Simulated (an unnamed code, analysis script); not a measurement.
# LaCo2P2: non-collinear orders, part 2 of 2

Do the moments of LaCo2P2 prefer to cant? Several patterns are started on spinors.

unnamed code; PBE, PAW set soft_2.

So far, largest spin moment in the atom's sphere (μB): step 2 (the collinear state) 0.496.

## (4) Start: ferro

Level of this step: unnamed-code DFT on spinors from a typed pattern of moment directions; PBE, PAW default (unnamed code).

The parallel pattern comes first.

Contents of input.yaml:

```yaml
crystal:
  lattice:
    - [-3.800378647, 3.800378647, 0.0]
    - [3.800378647, 3.800378647, 0.0]
    - [1.9001893235, -1.9001893235, -5.5070500327]
  atoms:
    - { symbol: La, position: [0.0, 0.0, 0.0] }
    - { symbol: La, position: [0.5, 0.5, 0.0] }
    - { symbol: Co, position: [0.0, 0.25, 0.5], spin: 0.51, spin_axis: [0.0, 0.0, 1.0] }
    - { symbol: Co, position: [0.5, 0.75, 0.5], spin: 0.51, spin_axis: [0.0, 0.0, 1.0] }
    - { symbol: Co, position: [0.5, 0.25, 0.5], spin: 0.51, spin_axis: [0.0, 0.0, 1.0] }
    - { symbol: Co, position: [0.0, 0.75, 0.5], spin: 0.51, spin_axis: [0.0, 0.0, 1.0] }
    - { symbol: P, position: [0.64965091, 0.0, 0.29930182] }
    - { symbol: P, position: [0.14965091, 0.5, 0.29930182] }
    - { symbol: P, position: [0.35034909, 0.0, 0.70069818] }
    - { symbol: P, position: [0.85034909, 0.5, 0.70069818] }
kpoints:
  mp_grid: { grid: [6, 5, 6] }
hamiltonian:
  xc: pbe
scf:
  occupations: { method: fermi_dirac, width: 0.05 }
  max_iter: 120
  convergence: { dr2_threshold: 1.0e-08 }
  lower_state_search: "off"
basis:
  ecutwfc: 420.0
magnetization:
  noncollinear: true
```

Run with:

```sh
$ dft run input.yaml --threads 1 --pin off --max-ram 2048MiB --backend cpu --events-out ev --progress --plain --runs-dir out
```

Numbers of over 12 decimals in the logs are rounded to 6 here.

The log of the run:

```text
[...]
Crystal: 10 atoms, lattice volume = 159.075 Å³
Basis set: ecut = 420 eV, 3111 PW (Γ)
Bands: 132, of which v1, the nominal top of the filled ones, is band 110 counted from 1 (109 counted from 0)
Symmetry: 16 space group operations + 16 with time reversal
Moments: of one size on atoms that these operations exchange, one fixing the others by the rotation that the starting moments gave each, and all in one plane where the starting moments lie in one or along one axis (crystal.symmetry.detect: false holds none)
k-points: 39 of 180
[...]
Starting moments: Σ|m| = 2.04 μB on 4 of 10 sites
[...]
SCF iter   1: F=—  HF=-36041.396093 eV  |F-HF|=—  |Δ(HF+E_count)|=         —  Δρ=2.04e-1  dr2=5.84e1  dr2_m=4.92e-1  ethr=3.10e-3  |M|=7.81e-1 ∫|m|=1.16e0 μB  |m|>n=0.0e0 m-floor=0.0e0 τ_xc=0.0e0  β_m=0.30  ⟨swp⟩=6.1  Hψ=21416  notcnv=0
[...]
spin=Noncollinear: Kerker preconditioning applied to the charge; magnetization (m_x, m_y, m_z) channels mix plain (no charge-response kernel on spin).
SCF iter   2: F=—  HF=-36040.033118 eV  |F-HF|=—  |Δ(HF+E_count)|=    1.36e0  Δρ=1.57e-1  dr2=3.00e1  dr2_m=1.85e-1  ethr=3.10e-3  |M|=9.91e-1 ∫|m|=1.05e0 μB  |m|>n=0.0e0 m-floor=0.0e0 τ_xc=0.0e0  β_m=0.30  ⟨swp⟩=6.4  Hψ=14929  notcnv=0  defer=6
[...]
SCF iter   8: F=—  HF=-36037.618557 eV  |F-HF|=—  |Δ(HF+E_count)|=   1.21e-2  Δρ=7.43e-3  dr2=7.26e-2  dr2_m=1.79e-3  ethr=1.46e-5  |M|=1.89e0 ∫|m|=2.07e0 μB  |m|>n=0.0e0 m-floor=0.0e0 τ_xc=0.0e0  β_m=0.30  ⟨swp⟩=2.4  Hψ=7164  notcnv=0  defer=237
[...]
spin-set hold released at iteration 8 (site moments contracting): the magnetisation degrees of freedom join the quasi-Newton model from the next iteration; the mixer history was flushed
SCF iter   9: F=—  HF=-36037.624984 eV  |F-HF|=—  |Δ(HF+E_count)|=   6.43e-3  Δρ=3.54e-3  dr2=4.75e-4  dr2_m=4.56e-3  ethr=1.46e-5  |M|=1.94e0 ∫|m|=2.12e0 μB  |m|>n=0.0e0 m-floor=0.0e0 τ_xc=0.0e0  β_m=0.40  ⟨swp⟩=2.2  Hψ=9675  notcnv=0  defer=237
[...]
SCF iter  18: F=-36037.636738 eV  HF=-36037.636738 eV  |F-HF|=1.80e-9  |Δ(HF+E_count)|=  5.46e-10  Δρ=1.01e-6  dr2=1.94e-9  dr2_m=1.49e-11  ethr=7.36e-12  |M|=2.09e0 ∫|m|=2.34e0 μB  |m|>n=0.0e0 m-floor=0.0e0 τ_xc=0.0e0  ⟨swp⟩=1.1  Hψ=10391  notcnv=0
SCF 1 converged in 18 iterations: F = -36037.636738 eV  dr2 = 1.94e-9
[...]
SCF converged after 18 iterations
Stability not checked: this state was not tested for a lower state beside it, because this non-collinear magnet's GGA is evaluated by the locally collinear projection, under which the energy is not smooth in the magnetisation (locally_collinear_gga; see scf.lower_state_search)
an eigenvalue changed by more than its tolerance at an iteration that met the thresholds in force, so the SCF went on 1 time: the last check found none over its tolerance
Magnetization: |M| = 2.0889 μB,  M = (+0.0000, +0.0000, +2.0889) μB
Absolute magnetization: 2.3439 μB (∫|m|, with the PAW one-centre terms)
Moment direction: held on its axis by an average over the rotations of spin about it
  site 0: m = (+0.0000, +0.0000, +0.0042) μB, |m| = 0.0042 μB  (R = 1.30 Å)
  site 1: m = (+0.0000, +0.0000, +0.0042) μB, |m| = 0.0042 μB  (R = 1.30 Å)
  site 2: m = (+0.0000, +0.0000, +0.5128) μB, |m| = 0.5128 μB  (R = 0.91 Å)
  site 3: m = (+0.0000, +0.0000, +0.5128) μB, |m| = 0.5128 μB  (R = 0.91 Å)
  site 4: m = (+0.0000, +0.0000, +0.5128) μB, |m| = 0.5128 μB  (R = 0.91 Å)
  site 5: m = (+0.0000, +0.0000, +0.5128) μB, |m| = 0.5128 μB  (R = 0.91 Å)
  site 6: m = (+0.0000, +0.0000, +0.0073) μB, |m| = 0.0073 μB  (R = 0.91 Å)
  site 7: m = (+0.0000, +0.0000, +0.0073) μB, |m| = 0.0073 μB  (R = 0.91 Å)
  site 8: m = (+0.0000, +0.0000, +0.0073) μB, |m| = 0.0073 μB  (R = 0.91 Å)
  site 9: m = (+0.0000, +0.0000, +0.0073) μB, |m| = 0.0073 μB  (R = 0.91 Å)
Free energy (F): -36037.636738 eV
[...]
Internal energy: -36037.588396 eV  (E = F + TS)
E sigma→0 (E₀):  -36037.612567 eV
Entropy (-TS):   -0.048342 eV (-4.834 meV/atom)
Fermi energy:    14.382911 eV
[...]
```

Wall time 5.6 min (1 thread of Arm Neoverse V2, shared host); peak memory 1.5 GiB.

It ends ferromagnetic; the largest site carries 0.513 μB.

Spin moment in the atom's sphere by atom:

```tsv
atom	x (μB)	y (μB)	z (μB)	size
La1	0.000	0.000	0.004	0.004
La2	0.000	0.000	0.004	0.004
Co3	0.000	0.000	0.513	0.513
Co4	0.000	0.000	0.513	0.513
Co5	0.000	0.000	0.513	0.513
Co6	0.000	0.000	0.513	0.513
P7	0.000	0.000	0.007	0.007
P8	0.000	0.000	0.007	0.007
P9	0.000	0.000	0.007	0.007
P10	0.000	0.000	0.007	0.007
```

## (5) Start: 90 degrees in a plane

A symmetric pattern; a run keeps it where it is stationary.

input.yaml, the sections that differ from step 4:

```yaml
crystal:
  lattice:
    - [-3.800378647, 3.800378647, 0.0]
    - [3.800378647, 3.800378647, 0.0]
    - [1.9001893235, -1.9001893235, -5.5070500327]
  atoms:
    - { symbol: La, position: [0.0, 0.0, 0.0] }
    - { symbol: La, position: [0.5, 0.5, 0.0] }
    - { symbol: Co, position: [0.0, 0.25, 0.5], spin: 0.51, spin_axis: [1.0, 0.0, 0.0] }
    - { symbol: Co, position: [0.5, 0.75, 0.5], spin: 0.51, spin_axis: [0.0, 1.0, 0.0] }
    - { symbol: Co, position: [0.5, 0.25, 0.5], spin: 0.51, spin_axis: [-1.0, 0.0, 0.0] }
    - { symbol: Co, position: [0.0, 0.75, 0.5], spin: 0.51, spin_axis: [0.0, -1.0, 0.0] }
    - { symbol: P, position: [0.64965091, 0.0, 0.29930182] }
    - { symbol: P, position: [0.14965091, 0.5, 0.29930182] }
    - { symbol: P, position: [0.35034909, 0.0, 0.70069818] }
    - { symbol: P, position: [0.85034909, 0.5, 0.70069818] }
output:
  write_density: true
  write_potential: true
  elf: true
  volumetric_format: npy
# kpoints, hamiltonian, scf, basis, magnetization: as in step 4
```

The log of the run:

```text
[...]
Crystal: 10 atoms, lattice volume = 159.075 Å³
Basis set: ecut = 420 eV, 3111 PW (Γ)
Bands: 132, of which v1, the nominal top of the filled ones, is band 110 counted from 1 (109 counted from 0)
Symmetry: 16 space group operations + 16 with time reversal
[...]
k-points: 39 of 180
[...]
Starting moments: Σ|m| = 2.04 μB on 4 of 10 sites
[...]
k-point 0: bands = [... 106 lower, 13.4441, 13.4441, 13.6968, 13.6968, 13.8935, 13.8935, 14.3564, 14.3564, ... 18 higher]
  k-point 1: bands = [... 106 lower, 13.5068, 13.5068, 13.8791, 13.8791, 14.0096, 14.0096, 14.3920, 14.3920, ... 18 higher]
  k-point 2: bands = [... 106 lower, 13.6500, 13.6500, 13.8779, 13.8779, 14.4304, 14.4304, 14.4728, 14.4728, ... 18 higher]
  k-point 38: bands = [... 106 lower, 14.2130, 14.2130, 14.6167, 14.6167, 14.6994, 14.6994, 15.2011, 15.2011, ... 18 higher]
[key lines of the parts left out:]
SCF converged after 24 iterations
Magnetization: |M| = 0.0000 μB,  M = (+0.0000, +0.0000, +0.0000) μB
Free energy (F): -36037.549358 eV
Fermi energy:    14.415015 eV
```

Run time: 8.3 min. Hardware: 1 thread; peak memory 1.5 GiB.

It ends antiferromagnetic; the largest site carries 0.365 μB.

Spin moment in the atom's sphere by atom:

```tsv
atom	x (μB)	y (μB)	z (μB)	size
La1	0.000	0.000	0.000	0.000
La2	0.000	0.000	0.000	0.000
Co3	0.258	-0.258	0.000	0.365
Co4	-0.258	0.258	0.000	0.365
Co5	-0.258	0.258	0.000	0.365
Co6	0.258	-0.258	0.000	0.365
P7	0.000	0.000	0.000	0.000
P8	0.000	0.000	0.000	0.000
P9	0.000	0.000	0.000	0.000
P10	0.000	0.000	0.000	0.000
```

For the largest spin moment in the atom's sphere, step 4 gave 0.513 μB; this run, with antiferromagnetic and other starting moments, gives 0.365 μB (-29 %).

## (6) Start: tetrahedral

input.yaml, the sections that differ from step 5:

```yaml
crystal:
  lattice:
    - [-3.800378647, 3.800378647, 0.0]
    - [3.800378647, 3.800378647, 0.0]
    - [1.9001893235, -1.9001893235, -5.5070500327]
  atoms:
    - { symbol: La, position: [0.0, 0.0, 0.0] }
    - { symbol: La, position: [0.5, 0.5, 0.0] }
    - { symbol: Co, position: [0.0, 0.25, 0.5], spin: 0.51, spin_axis: [0.57735, 0.57735, 0.57735] }
    - { symbol: Co, position: [0.5, 0.75, 0.5], spin: 0.51, spin_axis: [0.57735, -0.57735, -0.57735] }
    - { symbol: Co, position: [0.5, 0.25, 0.5], spin: 0.51, spin_axis: [-0.57735, 0.57735, -0.57735] }
    - { symbol: Co, position: [0.0, 0.75, 0.5], spin: 0.51, spin_axis: [-0.57735, -0.57735, 0.57735] }
    - { symbol: P, position: [0.64965091, 0.0, 0.29930182] }
    - { symbol: P, position: [0.14965091, 0.5, 0.29930182] }
    - { symbol: P, position: [0.35034909, 0.0, 0.70069818] }
    - { symbol: P, position: [0.85034909, 0.5, 0.70069818] }
# kpoints, hamiltonian, scf, basis, magnetization: as in step 5
# output: removed
```

The log of the run:

```text
[...]
Crystal: 10 atoms, lattice volume = 159.075 Å³
Basis set: ecut = 420 eV, 3111 PW (Γ)
Bands: 132, of which v1, the nominal top of the filled ones, is band 110 counted from 1 (109 counted from 0)
Symmetry: 16 space group operations
[...]
k-points: 39 of 180
[...]
Starting moments: Σ|m| = 2.04 μB on 4 of 10 sites
[...]
site 7: m = (+0.0000, -0.0000, -0.0000) μB, |m| = 0.0000 μB  (R = 0.91 Å)
  site 8: m = (+0.0000, +0.0000, -0.0000) μB, |m| = 0.0000 μB  (R = 0.91 Å)
  site 9: m = (+0.0000, -0.0000, -0.0000) μB, |m| = 0.0000 μB  (R = 0.91 Å)
Free energy (F): -36037.565803 eV
[...]
Internal energy: -36037.509033 eV  (E = F + TS)
E sigma→0 (E₀):  -36037.537418 eV
Entropy (-TS):   -0.056770 eV (-5.677 meV/atom)
Fermi energy:    14.417400 eV
[...]
[key lines of the parts left out:]
SCF converged after 22 iterations
Magnetization: |M| = 0.0000 μB,  M = (+0.0000, -0.0000, -0.0000) μB
```

It took 6.5 min on 1 thread; peak memory 1.5 GiB.

It ends coplanar compensated; the largest site carries 0.419 μB.

Spin moment in the atom's sphere by atom:

```tsv
atom	x (μB)	y (μB)	z (μB)	size
La1	0.000	0.000	0.000	0.000
La2	0.000	0.000	0.000	0.000
Co3	0.000	0.302	0.290	0.419
Co4	0.000	-0.302	-0.290	0.419
Co5	0.000	0.302	-0.290	0.419
Co6	0.000	-0.302	0.290	0.419
P7	0.000	0.000	0.000	0.000
P8	0.000	0.000	0.000	0.000
P9	0.000	0.000	0.000	0.000
P10	0.000	0.000	0.000	0.000
```

For the largest spin moment in the atom's sphere, step 4 gave 0.513 μB; this run, with coplanar compensated and other starting moments, gives 0.419 μB (-18 %).

## (7) Start: collinear ++--

input.yaml, the sections that differ from step 6:

```yaml
crystal:
  lattice:
    - [-3.800378647, 3.800378647, 0.0]
    - [3.800378647, 3.800378647, 0.0]
    - [1.9001893235, -1.9001893235, -5.5070500327]
  atoms:
    - { symbol: La, position: [0.0, 0.0, 0.0] }
    - { symbol: La, position: [0.5, 0.5, 0.0] }
    - { symbol: Co, position: [0.0, 0.25, 0.5], spin: 0.51, spin_axis: [0.0, 0.0, 1.0] }
    - { symbol: Co, position: [0.5, 0.75, 0.5], spin: 0.51, spin_axis: [0.0, 0.0, 1.0] }
    - { symbol: Co, position: [0.5, 0.25, 0.5], spin: 0.51, spin_axis: [0.0, 0.0, -1.0] }
    - { symbol: Co, position: [0.0, 0.75, 0.5], spin: 0.51, spin_axis: [0.0, 0.0, -1.0] }
    - { symbol: P, position: [0.64965091, 0.0, 0.29930182] }
    - { symbol: P, position: [0.14965091, 0.5, 0.29930182] }
    - { symbol: P, position: [0.35034909, 0.0, 0.70069818] }
    - { symbol: P, position: [0.85034909, 0.5, 0.70069818] }
# kpoints, hamiltonian, scf, basis, magnetization: as in step 6
```

The log of the run:

```text
[...]
Crystal: 10 atoms, lattice volume = 159.075 Å³
Basis set: ecut = 420 eV, 3111 PW (Γ)
Bands: 132, of which v1, the nominal top of the filled ones, is band 110 counted from 1 (109 counted from 0)
Symmetry: 16 space group operations + 16 with time reversal
[...]
k-points: 39 of 180
[...]
Starting moments: Σ|m| = 2.04 μB on 4 of 10 sites
[...]
site 7: m = (+0.0000, +0.0000, -0.0000) μB, |m| = 0.0000 μB  (R = 0.91 Å)
  site 8: m = (+0.0000, +0.0000, -0.0000) μB, |m| = 0.0000 μB  (R = 0.91 Å)
  site 9: m = (+0.0000, +0.0000, -0.0000) μB, |m| = 0.0000 μB  (R = 0.91 Å)
Free energy (F): -36037.511515 eV
[...]
Internal energy: -36037.411873 eV  (E = F + TS)
E sigma→0 (E₀):  -36037.461694 eV
Entropy (-TS):   -0.099642 eV (-9.964 meV/atom)
Fermi energy:    14.427884 eV
[...]
[key lines of the parts left out:]
SCF converged after 21 iterations
Magnetization: |M| = 0.0000 μB,  M = (+0.0000, +0.0000, +0.0000) μB
```

Run time: 5.9 min. Hardware: 1 thread; peak memory 1.5 GiB.

It ends non-magnetic; the largest site carries 0 μB.

The spin moment in the atom's sphere vanishes on all atoms.

## (8) Start: collinear +-+-

Edit input.yaml of step 7 so:

```diff
@@ -9,4 +9,4 @@
     - { symbol: Co, position: [0.0, 0.25, 0.5], spin: 0.51, spin_axis: [0.0, 0.0, 1.0] }
-    - { symbol: Co, position: [0.5, 0.75, 0.5], spin: 0.51, spin_axis: [0.0, 0.0, 1.0] }
-    - { symbol: Co, position: [0.5, 0.25, 0.5], spin: 0.51, spin_axis: [0.0, 0.0, -1.0] }
+    - { symbol: Co, position: [0.5, 0.75, 0.5], spin: 0.51, spin_axis: [0.0, 0.0, -1.0] }
+    - { symbol: Co, position: [0.5, 0.25, 0.5], spin: 0.51, spin_axis: [0.0, 0.0, 1.0] }
     - { symbol: Co, position: [0.0, 0.75, 0.5], spin: 0.51, spin_axis: [0.0, 0.0, -1.0] }
```

The log of the run:

```text
[...]
Crystal: 10 atoms, lattice volume = 159.075 Å³
Basis set: ecut = 420 eV, 3111 PW (Γ)
Bands: 132, of which v1, the nominal top of the filled ones, is band 110 counted from 1 (109 counted from 0)
Symmetry: 16 space group operations + 16 with time reversal
[...]
k-points: 39 of 180
[...]
Starting moments: Σ|m| = 2.04 μB on 4 of 10 sites
[...]
site 7: m = (+0.0000, +0.0000, +0.0000) μB, |m| = 0.0000 μB  (R = 0.91 Å)
  site 8: m = (+0.0000, +0.0000, +0.0000) μB, |m| = 0.0000 μB  (R = 0.91 Å)
  site 9: m = (+0.0000, +0.0000, -0.0000) μB, |m| = 0.0000 μB  (R = 0.91 Å)
Free energy (F): -36037.553482 eV
[...]
Internal energy: -36037.486745 eV  (E = F + TS)
E sigma→0 (E₀):  -36037.520114 eV
Entropy (-TS):   -0.066737 eV (-6.674 meV/atom)
Fermi energy:    14.420565 eV
[...]
[key lines of the parts left out:]
SCF converged after 19 iterations
Magnetization: |M| = 0.0000 μB,  M = (+0.0000, +0.0000, -0.0000) μB
```

Elapsed: 5.9 min, on 1 thread; peak memory 1.5 GiB.

It ends antiferromagnetic; the largest site carries 0.362 μB.

## (9) Start: random 2

Random directions favour no pattern, so the moments can find one that was not thought of.

input.yaml, the sections that differ from step 8:

```yaml
crystal:
  lattice:
    - [-3.800378647, 3.800378647, 0.0]
    - [3.800378647, 3.800378647, 0.0]
    - [1.9001893235, -1.9001893235, -5.5070500327]
  atoms:
    - { symbol: La, position: [0.0, 0.0, 0.0] }
    - { symbol: La, position: [0.5, 0.5, 0.0] }
    - { symbol: Co, position: [0.0, 0.25, 0.5], spin: 0.51, spin_axis: [0.053022, -0.508757, 0.859276] }
    - { symbol: Co, position: [0.5, 0.75, 0.5], spin: 0.51, spin_axis: [0.434059, 0.90055, -0.024544] }
    - { symbol: Co, position: [0.5, 0.25, 0.5], spin: 0.51, spin_axis: [0.011393, 0.019433, -0.999746] }
    - { symbol: Co, position: [0.0, 0.75, 0.5], spin: 0.51, spin_axis: [-0.474526, -0.666251, -0.575269] }
    - { symbol: P, position: [0.64965091, 0.0, 0.29930182] }
    - { symbol: P, position: [0.14965091, 0.5, 0.29930182] }
    - { symbol: P, position: [0.35034909, 0.0, 0.70069818] }
    - { symbol: P, position: [0.85034909, 0.5, 0.70069818] }
# kpoints, hamiltonian, scf, basis, magnetization: as in step 8
```

The log of the run:

```text
[...]
Crystal: 10 atoms, lattice volume = 159.075 Å³
Basis set: ecut = 420 eV, 3111 PW (Γ)
Bands: 132, of which v1, the nominal top of the filled ones, is band 110 counted from 1 (109 counted from 0)
Symmetry: 4 space group operations
[...]
k-points: 53 of 180
[...]
Starting moments: Σ|m| = 2.04 μB on 4 of 10 sites
[...]
site 7: m = (-0.0000, -0.0034, -0.0065) μB, |m| = 0.0073 μB  (R = 0.91 Å)
  site 8: m = (-0.0000, -0.0034, -0.0065) μB, |m| = 0.0073 μB  (R = 0.91 Å)
  site 9: m = (-0.0000, -0.0034, -0.0065) μB, |m| = 0.0073 μB  (R = 0.91 Å)
Free energy (F): -36037.636738 eV
[...]
Internal energy: -36037.588396 eV  (E = F + TS)
E sigma→0 (E₀):  -36037.612567 eV
Entropy (-TS):   -0.048342 eV (-4.834 meV/atom)
Fermi energy:    14.382914 eV
[...]
[key lines of the parts left out:]
SCF converged after 43 iterations
Magnetization: |M| = 2.0889 μB,  M = (-0.0058, -0.9686, -1.8507) μB
```

Wall time 17 min (1 thread); peak memory 1.7 GiB.

It ends ferromagnetic; the largest site carries 0.513 μB.

## (10) Side runs that gave no result

| changed | outcome |
| --- | --- |
| scf.occupations | refused or stopped by the program |

## (11) The textures side by side

The last two columns average e·e over the pairs of the two nearest shells of magnetic atoms: 1 is parallel, −1 opposed.

The states reached:

```tsv
start	final state	energy (meV/magnetic atom)	net moment (μB/cell)	mean moment (μB)	least moment (μB)	typed angles to the first (deg)	final angles to the first (deg)	triple product of the first three	mean cosine, nearest magnetic neighbours	second shell
ferro	ferromagnetic	0	2.089	0.5128	0.5128	0 0 0	0 0 0	0	1	1
90 degrees in a plane	antiferromagnetic	21.84	0	0.3647	0.3647	90 180 90	180 180 0	0	0	-1
tetrahedral	coplanar compensated	17.73	0	0.419	0.419	109 109 109	180 88 92	0	0	-1
collinear ++--	non-magnetic	31.31	0	0	0	0 180 180	-	-	-	-
collinear +-+-	antiferromagnetic	20.81	0	0.3617	0.3617	180 0 180	180 0 180	0	0	-1
random 2	ferromagnetic	0	2.089	0.5128	0.5128	117 150 100	0 0 0	0	1	1
```

## (12) Summary of results

```
lowest state found                                    : ferromagnetic
mean cosine between nearest magnetic neighbours there : 1.0
net moment of the lowest state                        : 2.09 μB a cell
mean moment in the lowest state                       : 0.513 μB
```

**Reading.** The lowest state found is ferromagnetic, reached from the start «ferro», 17.7 meV a magnetic atom under the next one (coplanar compensated). 2 of the 6 converged starts end within 0.1 meV of the lowest. 3 starts left the typed angles, so their energies belong to the state reached. 1 of the starts lose their moments altogether. Without spin–orbit coupling only the angles between moments count. Only the listed patterns were tried. The 6 spinor runs took 49 min of wall time, added up. Computed site moments are spin alone, inside a sphere; measured ones hold the orbital part and are lowered by fluctuations. The mesh is coarse for a state with partly filled levels, so small values and close rankings are not settled. Energies are free energies at a smearing of 0.05 eV, and with partly filled levels differences shift, at times strongly, as the smearing goes to zero.

Calculation against experiment:

| quantity | measured | PBE, PAW set soft_2 |
| --- | --- | --- |
| moment (Co) (μB) | 0.44 | 0.51 (+16.5 %) |

Measured values from arxiv:2107.02560 (2021).

**Verdict.** The moment is off by +16.5 %. No cell relaxation is part of this session.

[Logs and program files are shortened in this print: banners, set-up blocks, solver, clock and traceback lines can be left out without a mark of their own.]

[Logs are printed without paths, hosts, clocks, repeated set-up lines and the standing remarks that a program may print on its own settings, such as how far it seeks lower states.]

[Hosts, paths, dates, database ids (printed as entryN), source tags and the programs' standing remarks are cut or masked in the printed files.]
